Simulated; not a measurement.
Subject: the work of separation: the energy to part the stack into its two relaxed parts, divided by the in-plane area. Reaction: cell C → cell A + cell B.

Cell A: a slab of composition W3C3, 6 atoms, hexagonal cell of 2.92 Å (7.4 Å²), symmetry P3m1 within 0.02 Å, 6.8 Å thick under 16 Å of vacuum, in-plane vectors held at the given values, so it may be strained; planes from bottom to top: (W | C) × 3, its two faces unlike (dipole correction applied); a model cell; spin state with PBE: run without spin, k-point mesh 12×12×1.
```yaml
crystal:
  lattice:
    - [2.91700, 0.00000, 0.00000]
    - [1.45850, 2.52620, 0.00000]
    - [0.00000, 0.00000, 23.11500]
  atoms:
    - { symbol: W, position: [0.00000, 0.00000, 0.34923] }
    - { symbol: C, position: [0.66667, 0.66667, 0.40795] }
    - { symbol: W, position: [0.00000, 0.00000, 0.47106] }
    - { symbol: C, position: [0.66667, 0.66667, 0.53063] }
    - { symbol: W, position: [0.00000, 0.00000, 0.59682] }
    - { symbol: C, position: [0.66667, 0.66667, 0.64430] }
```

Cell B: a slab of composition Ag4, 4 atoms, hexagonal cell of 2.92 Å (7.4 Å²), symmetry P-3m1 within 0.02 Å, 7.1 Å thick under 16 Å of vacuum, in-plane vectors held at the given values, so it may be strained; planes from bottom to top: Ag × 4; a model cell; spin state with PBE: run without spin, k-point mesh 12×12×1.
```xyz
4
Lattice="2.9170 0.0000 0.0000 1.4585 2.5262 0.0000 0.0000 0.0000 23.1090" Properties=species:S:1:pos:R:3 pbc="T T T"
Ag     0.0000     0.0000     7.9800
Ag     2.9170     1.6841    10.3693
Ag     1.4585     0.8421    12.7397
Ag     0.0000     0.0000    15.1290
```

Cell C: a slab of composition Ag4W3C3, 10 atoms, hexagonal cell of 2.92 Å (7.4 Å²), symmetry P3m1 within 0.02 Å, 15.8 Å thick under 16 Å of vacuum, in-plane vectors held at the given values, so it may be strained; planes from bottom to top: W | C | W | C | W | C | Ag × 4, its two faces unlike (dipole correction applied); a model cell; spin state with PBE: run without spin, k-point mesh 12×12×1.
```
CELL_PARAMETERS angstrom
      2.91700     0.00000     0.00000
      1.45850     2.52620     0.00000
      0.00000     0.00000    31.65497
ATOMIC_POSITIONS crystal
  W  0.00000 0.00000 0.25252
  C  0.66667 0.66667 0.29534
  W  0.00000 0.00000 0.34156
  C  0.66667 0.66667 0.38505
  W  0.00000 0.00000 0.43259
  C  0.66667 0.66667 0.47057
  Ag 0.00000 0.00000 0.52515
  Ag 0.66667 0.66667 0.59987
  Ag 0.33333 0.33333 0.67580
  Ag 0.00000 0.00000 0.75215
```

Computed with an electronic-structure code (plane waves, PAW), the program's default PAW set, cutoff 420 eV, 500 eV for r2SCAN. The structures are at rest with PBE, within the held lattices; other levels are single points on them. Neutral cells; Fermi-Dirac smearing of at most 0.05 eV in the solids, energies taken to zero width. The lattices are those relaxed with PBE or held as stated, so at other levels the solids can be strained, which adds to the spread. A dispersion term (D3(BJ), or D4 for r2SCAN) was computed beside these levels and is taken off wherever the name lacks it. Nuclei at rest; no vibrational terms. Cells are local rest points, mostly with their start's symmetry. Spin-orbit coupling is left out. No correction for cell size. Cell A has symmetry P3m1 within 0.02 Å and got no random move, so less symmetric positions, which may lie lower, weren't tried. Cell B has symmetry P-3m1 within 0.02 Å and got no random move, so less symmetric positions, which may lie lower, weren't tried. Cell C has symmetry P3m1 within 0.02 Å and got no random move, so less symmetric positions, which may lie lower, weren't tried.

Task: Estimate the value that PBE returns for this input.

Result: 2.05 J/m², for cell C → cell A + cell B.

Task: List the value at the remaining levels and say how far they part.

Result: 
```
Functional  value (J/m²)  less PBE
----------  ------------  --------
r2SCAN              2.43      0.38
```

The levels shown span 0.38 J/m², from PBE (2.05) to r2SCAN (2.43).

The program is an electronic-structure code.
